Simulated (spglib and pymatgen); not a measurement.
# La₅Pb₃Cl in P6₃/mcm

```cif
data_Cl2La10Pb6
_chemical_formula_sum 'La10 Pb6 Cl2'
_space_group_name_H-M_alt 'P63/mcm'
_space_group_IT_number 193
_space_group_name_Hall '-P 6c 2'
_cell_length_a 9.71735
_cell_length_b 9.71735
_cell_length_c 7.02643
_cell_angle_alpha 90.000
_cell_angle_beta 90.000
_cell_angle_gamma 120.000
loop_
_atom_site_label
_atom_site_type_symbol
_atom_site_symmetry_multiplicity
_atom_site_Wyckoff_symbol
_atom_site_fract_x
_atom_site_fract_y
_atom_site_fract_z
_atom_site_occupancy
La1 La 6 g 0.26226 0.26226 0.75000 1
La2 La 4 d 0.33333 0.66667 0.00000 1
Pb1 Pb 6 g 0.38694 0.38694 0.25000 1
Cl1 Cl 2 b 0.00000 0.00000 0.00000 1
```

How many optical modes are there at Γ, of which symmetry, and which show in IR and Raman spectra?

Point group 6/mmm, 18 atoms in the primitive cell, 54 modes. Γ = 2A1g + 3A2g + B1g + 2B2g + 3E1g + 5E2g + 4A2u + 4B1u + 2B2u + 6E1u + 4E2u. Acoustic: A2u + E1u. IR active: 3A2u + 5E1u. Raman active: 2A1g + 3E1g + 5E2g. Silent: 3A2g + B1g + 2B2g + 4B1u + 2B2u + 4E2u. (Labels as in phonopy's character tables, standard setting.)

The structure is the DFT-relaxed one (GGA, GGA+U or r2SCAN) of Materials Project entry mp-1211404. Worked out with spglib and pymatgen to 0.01 Å.
